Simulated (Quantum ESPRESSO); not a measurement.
Ba$_{2}$PCl is taken in the trigonal space group R-3m, hexagonal axes (No. 166), Pearson symbol hR4. Cell: a = b = 4.5543 Å, c = 22.1795 Å, α = β = 90.00°, γ = 120.00°. P on 3b sees 6 Ba at 3.120 Å (octahedral). Cl on 3a has 6 Ba at 3.314 Å (octahedral). Ba on 6c sees 3 P at 3.120 Å and 3 Cl at 3.314 Å (octahedral). (Neighbours: up to the widest gap in distance over summed covalent radii, below 1.35, at either atom; cation-cation contacts left out.)
(The calculation used a cell of 4 atoms; values per cell refer to that cell.)

The PBEsol cell relaxed from Materials Project entry mp-27869 was given an isotropic strain of -0.7 % on all lattice vectors, and the atoms were relaxed again.

### Question
What does norm-conserving PBEsol (Quantum ESPRESSO, 58 Ry, without SOC) give for the electronic structure near the Fermi level?

### Answer
The PBEsol gap is direct, 0.98 eV at F. Another valence extremum on the path lies within 0.02 eV, too close to call.
